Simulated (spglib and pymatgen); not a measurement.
Space group Cmcm (No. 63); a = 4.4642 Å, b = 16.5832 Å, c = 9.0530 Å, α = β = γ = 90.00°

```csv
atom,site,symmetry,x,y,z
Pr,4c,m2m,0.0000,0.2059,0.2500
Pr,4a,2/m..,0.0000,0.0000,0.0000
Zn,8f,m..,0.0000,0.1855,0.6091
Zn,8f,m..,0.0000,0.6566,0.0151
Zn,4c,m2m,0.0000,0.3949,0.2500
Sn,4c,m2m,0.0000,0.5553,0.2500
```

The cell is strained by +2 % along [111]; perpendicular directions and fractional coordinates are kept.

Question: Give the symmetry of the changed crystal and its independent sites.

Answer: Triclinic, point group -1 (order 2, from 8), Pearson symbol aP16. Sites in one of the equivalent settings:

Space group P-1 (No. 2); a = 4.469 Å, b = 8.688 Å, c = 9.093 Å, α = 90.81°, β = 90.25°, γ = 104.46°

```tsv
atom	site	symmetry	x	y	z
Pr	2i	1	0.2059	0.4118	0.7500
Pr	1a	-1	0.0000	0.0000	0.0000
Pr	1b	-1	0.0000	0.0000	0.5000
Zn	2i	1	0.1855	0.3709	0.1091
Zn	2i	1	0.1855	0.3709	0.3909
Zn	2i	1	0.3434	0.6869	0.0151
Zn	2i	1	0.6566	0.3131	0.5151
Zn	2i	1	0.6051	0.2102	0.2500
Sn	2i	1	0.5553	0.1105	0.7500
```

Coordinates from mp-1189436 of the Materials Project (computed, not measured). Analysis: spglib and pymatgen, 0.01 Å.
